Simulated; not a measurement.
A user runs the unnamed code on CrBr₂ (P1, 3 atoms in the cell) and asks whether the run is sound. The aim is a self-consistent single point with DFT, LDA (PW92), plane waves, default PAW files made with PBE.

Cell that was meant: a = 6.3328 Å, b = 6.3328 Å, c = 6.3328 Å, α = 35.91°, β = 35.91°, γ = 35.91°.

Part of the input:

Input for the unnamed code:
```yaml
    - [-1.952068, 1.127027, 5.918127]
    - [0.000000, -2.254054, 5.918127]
  atoms:
    - { symbol: Cr, position: [-0.038549, -0.020036, -0.029224], spin: 3.0 }
    - { symbol: Br, position: [0.043638, -0.002023, 4.524006] }
    - { symbol: Br, position: [-0.005089, 0.022059, 13.259581] }
kpoints:
  mp_grid:
    grid: [5, 5, 5]
```

Log, with long lists cut:

```
WARN basis.ecutwfc = 420 eV, the default
WARN dft: RAYON_NUM_THREADS=1 ignored (pool sized by the plan → 1); use --threads N
   [... lines left out ...]
PAW frozen core: Br, regenerated for the run's functional, and the local potential with it
Initial density: superposition of atomic densities (chi_scale 0.1, normalization cell, long waves kept (reshape's long-wave potential 0.18 eV rms))
Starting moments: Σ|m| = 3 μB on 1 of 3 sites
Initial wavefunctions: pseudopotential atomic-orbital guess
Eigensolver: davidson
Functional: x = slater, c = lda
SCF iter   1: F=—  HF=-8706.163477 eV  |F-HF|=—  |Δ(HF+E_count)|=         —  Δρ=1.05e-1 (↑1.05e-1 ↓3.05e-2)  dr2=2.79e1  dr2_m=1.87e0  M=4.142 μB ∫|m|=4.153 μB  β_m=0.30  ethr=3.10e-3  ⟨swp⟩=6.7  Hψ=13687  notcnv=0
Mixer restart at iter 1: flushing history
all-band conjugate gradients solve this SCF's bands
preconditioner: auto → Kerker (q_TF=auto, 2.299 Å⁻¹)
   [... lines left out ...]
SCF iter  11: F=—  HF=-8701.705728 eV  |F-HF|=—  |Δ(HF+E_count)|=   1.78e-8  Δρ=1.12e-5 (↑1.12e-5 ↓4.88e-6)  dr2=6.36e-8  dr2_m=3.81e-8  M=4.784 μB ∫|m|=4.788 μB  β_m=0.94  ethr=3.23e-9  ⟨swp⟩=2.5  Hψ=3878  notcnv=0  defer=117
SCF iter  12: F=-8701.705728 eV  HF=-8701.705728 eV  |F-HF|=2.13e-10  |Δ(HF+E_count)|=   9.66e-9  Δρ=7.83e-7 (↑7.83e-7 ↓7.76e-7)  dr2=3.07e-9  dr2_m=2.82e-11  M=4.784 μB ∫|m|=4.788 μB  ethr=2.27e-10  ⟨swp⟩=8.5  Hψ=14331  notcnv=0
SCF 1 converged in 12 iterations: F = -8701.705728 eV  dr2 = 3.07e-9
Magnetization: 4.7840 μB (16.3920 up, 11.6080 down)
Absolute magnetization: 4.7879 μB (∫|ρ↑−ρ↓|, with the PAW one-centre terms)
Spin contamination: 0.0361 ħ² per cell (⟨S²⟩ above its minimum at these occupations)
Per-site moments (μB) at R_I (Å): [(3.440840766129976, 0.9196253288266487), (0.036711015157377874, 0.7459053084707282), (0.03587024029133766, 0.7459053084707282)]
Free energy (F): -8701.705728 eV
Internal energy: -8701.693257 eV  (E = F + TS)
E sigma→0 (E₀):  -8701.699493 eV
Entropy (-TS):   -0.012471 eV (-4.157 meV/atom)
Fermi energy:    7.232060 eV
--- Forces (eV/Å), atoms counted from 1 ---
  atom   1  Cr    -0.08775847    -0.32733724    -1.17191448
   [... lines left out ...]
  atom   3  Br    -2.30053509     7.86754350   -22.24351120
--- Stress (GPa, compression-positive) ---
       -2.010251      -2.257124       6.965652
       -2.257124       9.175554     -34.748971
        6.965653     -34.748971     102.732775
  P = ⅓ Tr σ = 36.6327 GPa (366.327 kbar)
  The stress holds the Pulay correction. Without it, at fixed plane waves, as pw.x and ABINIT print it: P = 36.5800 GPa
```

Question: Can these results be used? Check the input.

Answer: The run is not sound. The fault is fractional and Cartesian coordinates mixed up. Numbers meant as fractions of the cell vectors were read as lengths, or the reverse, so the atoms sit in the wrong places. To fix it, make label and numbers agree, by changing either. The run converged in 12 iterations without an error; against the sound input the free energy goes up by 3.38 eV/atom, the pressure goes from -3.97 to 36.63 GPa, the largest force goes from 0.421 to 24.72 eV/Å and the size of the net moment goes from 1.33 to 1.59 μB/atom.

The sound input it was made from differs as follows (other fixes are possible):
```diff
-    - { symbol: Cr, position: [-0.038549, -0.020036, -0.029224], spin: 3.0 }
-    - { symbol: Br, position: [0.043638, -0.002023, 4.524006] }
-    - { symbol: Br, position: [-0.005089, 0.022059, 13.259581] }
+    - { symbol: Cr, position: [-0.014483, 0.005265, 0.004280], spin: 3.0 }
+    - { symbol: Br, position: [0.265689, 0.243334, 0.255409] }
+    - { symbol: Br, position: [0.748793, 0.751400, 0.740310] }
```

With that input, the run converged in 12 iterations: free energy E − TS (on the zero of these files) -8711.8441 eV; Fermi level (on the code's own zero) 6.12 eV; pressure -3.97 GPa; largest force (vector length) 0.421 eV/Å; size of the cell's spin moment 4.00 μB (DFT, LDA (PW92), plane waves, default PAW files made with PBE).

On the sound input: the starting cell was generated: these elements placed on a structure prototype, without a prior relaxation; it need not be a known phase or ordering of this composition. Its atoms were displaced at random. With one magnetic atom in the cell only a parallel order is possible. With a pressure of about -4 GPa the cell is away from its equilibrium volume at this level. The unnamed code's pressure includes its estimate of the finite-basis (Pulay) stress.
